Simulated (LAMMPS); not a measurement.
Size series of Cu (fcc), shape Marks decahedron, heated in steps at 1.0e+12 K/s, fast enough to overshoot.

Computed with classical MD, pair style meam, file library.meam (library.meam-Cu); code LAMMPS.

```tsv
atoms	melting temperature
100	about 630 K (steps of 41 K)
247	about 790 K (steps of 41 K)
383	about 880 K (steps of 41 K)
```

Caution: the potential MEAM library.meam-Cu is a first-neighbour MEAM set with a 4 Å cutoff, used here without a parameter file and away from the static properties it was fitted to.
